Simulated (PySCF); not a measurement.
Si(F)2(Br)(Me) (CH3BrF2Si), SMILES C[Si](F)(F)Br.

Geometry: PBE0-D3(BJ)/def2-SVP.

All values below come from PBE0-D3(BJ)/def2-SVP run with PySCF 2.14.0.

Frequencies are harmonic and unscaled.

```tsv
mode	ν (cm⁻¹)	IR (km/mol)	Raman (Å⁴/amu)	depolarisation	moving atoms (share of kinetic energy)
1	136	0.0	0.0	–	H 98 %
2	164	0.7	1.3	0.68	C 38 %, H 24 %, F 20 %, Br 11 %
3	185	0.6	1.0	0.75	F 77 %, C 9 %
4	237	3.0	0.7	0.75	F 40 %, Si 24 %, H 20 %, C 13 %
5	251	9.0	2.7	0.41	F 57 %, Br 33 %
6	323	32.8	1.7	0.68	F 65 %, Si 20 %, C 11 %
7	452	93.0	5.6	0.10	Si 49 %, Br 17 %, F 15 %, C 10 %, H 9 %
8	727	49.9	7.1	0.08	C 35 %, H 23 %, Si 21 %, F 20 %
9	784	4.0	1.2	0.75	H 69 %, C 21 %, F 10 %
10	803	141.7	1.3	0.51	H 59 %, C 22 %, Si 16 %
11	915	176.5	0.7	0.28	F 45 %, Si 44 %
12	978	164.9	0.5	0.75	Si 49 %, F 45 %
13	1279	44.7	1.2	0.29	H 76 %, C 24 %
14	1417	8.7	12.0	0.75	H 96 %
15	1421	3.3	9.9	0.74	H 96 %
16	3070	0.7	131.8	0.01	H 97 %
17	3181	0.1	94.3	0.73	H 91 %, C 9 %
18	3186	0.2	57.6	0.75	H 91 %, C 9 %
```
